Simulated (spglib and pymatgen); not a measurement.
```yaml
crystal:
  lattice:
    - [3.47660, 0.00000, 0.00000]
    - [-1.73830, 3.01082, 0.00000]
    - [0.00000, 0.00000, 26.91732]
  atoms:
    - { symbol: Ta, position: [0.66667, 0.33333, 0.37328] }
    - { symbol: Ta, position: [0.33333, 0.66667, 0.87328] }
    - { symbol: Ta, position: [0.66667, 0.33333, 0.12207] }
    - { symbol: Ta, position: [0.33333, 0.66667, 0.62207] }
    - { symbol: Se, position: [0.66667, 0.33333, 0.93519] }
    - { symbol: Se, position: [0.33333, 0.66667, 0.43519] }
    - { symbol: Se, position: [0.66667, 0.33333, 0.81143] }
    - { symbol: Se, position: [0.33333, 0.66667, 0.31143] }
    - { symbol: Se, position: [0.00000, 0.00000, 0.06020] }
    - { symbol: Se, position: [0.00000, 0.00000, 0.56020] }
    - { symbol: Se, position: [0.00000, 0.00000, 0.18382] }
    - { symbol: Se, position: [0.00000, 0.00000, 0.68382] }
```

Question: Write the same structure as an XYZ file.

Answer: 
```xyz
12
Lattice="3.4766 0.0000 0.0000 -1.7383 3.0108 0.0000 0.0000 0.0000 26.9173" Properties=species:S:1:pos:R:3 pbc="T T T"
Ta     1.7383     1.0036    10.0477
Ta     0.0000     2.0072    23.5064
Ta     1.7383     1.0036     3.2858
Ta     0.0000     2.0072    16.7445
Se     1.7383     1.0036    25.1728
Se     0.0000     2.0072    11.7141
Se     1.7383     1.0036    21.8415
Se     0.0000     2.0072     8.3829
Se     0.0000     0.0000     1.6204
Se     0.0000     0.0000    15.0791
Se     0.0000     0.0000     4.9479
Se     0.0000     0.0000    18.4066
```

Coordinates from mp-7926 of the Materials Project (computed, not measured). (spglib and pymatgen; tolerance 0.01 Å.)
